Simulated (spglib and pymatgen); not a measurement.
GdNbO₄: monoclinic, a = 7.1639 Å, b = 11.1358 Å, c = 5.1472 Å, α = 90.00°, β = 131.49°, γ = 90.00°.

Question: Compute d for (3 1 -2) and (212) and their interplanar angle.

Answer: d(3 1 -2) = 2.206 Å, d(212) = 1.220 Å, angle between normals 88.2°; both lie in the zone [4 -10 1].

Question: Compute d for (-1 2 2) and (232) and their interplanar angle.

Answer: d(-1 2 2) = 2.193 Å, d(232) = 1.165 Å, angle between normals 37.1°; both lie in the zone [-2 6 -7].

Question: Give the spacings of the planes (2 1 -2) and (212) and the angle between them.

Answer: d(2 1 -2) = 2.501 Å, d(212) = 1.220 Å, angle between normals 111.9°; both lie in the zone [1 -2 0].

Structure: Materials Project mp-19721, relaxed with DFT. Worked out with spglib and pymatgen to 0.01 Å.
